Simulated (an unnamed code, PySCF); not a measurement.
Reaction (SMILES): CCC[SiH2]CC [ethyl(propyl)silane] + 3 C (CH4) + [SiH4] (SiH4) -> 3 CC (C2H6) + 2 C[SiH3] [methylsilane]
Structures are relaxed separately at B3LYP-D3(BJ)/def2-TZVP in the unnamed code, one conformer each, not searched for the lowest. Frequencies are from the unnamed code or PySCF.

Property: bond separation energy (enthalpy at 298 K, with B3LYP-D3(BJ) rigid-rotor harmonic-oscillator terms), in kcal/mol. Valence correlation only, unless marked. No spin-orbit coupling. Non-relativistic unless marked X2C. CBS marks a two-point X^-3 extrapolation of the correlation energy; Hartree-Fock from the larger set. [CCSD(T)-MP2]/basis is that difference in the basis named.

```json
[
 {"level": "B3LYP-D3(BJ)/def2-TZVPD", "program": "unnamed code + dftd3", "bond separation energy (kcal/mol)": "[?]"},
 {"level": "PBE0-D3(BJ)/def2-TZVP", "program": "unnamed code + dftd3", "bond separation energy (kcal/mol)": "[?]"},
 {"level": "PBE0-D4/def2-TZVPD", "program": "unnamed code + dftd4", "bond separation energy (kcal/mol)": "2.2"},
 {"level": "BHLYP/def2-TZVPD", "program": "unnamed code", "bond separation energy (kcal/mol)": "-1.3"},
 {"level": "CCSD/6-31G", "program": "unnamed code", "bond separation energy (kcal/mol)": "[?]"},
 {"level": "X2C-CCSD(T)/cc-pVTZ-DK", "program": "unnamed code", "bond separation energy (kcal/mol)": "2.9"},
 {"level": "RI-MP2/CBS(cc-pV(T+d)Z,cc-pV(Q+d)Z)+[CCSD(T)-MP2]/cc-pV(T+d)Z", "program": "unnamed code", "bond separation energy (kcal/mol)": "3.0"}
]
```

Task: Complete the blanks.

Result: 
- B3LYP-D3(BJ)/def2-TZVPD, bond separation energy (kcal/mol): 2.6
- PBE0-D3(BJ)/def2-TZVP, bond separation energy (kcal/mol): 2.1
- CCSD/6-31G, bond separation energy (kcal/mol): 3.1
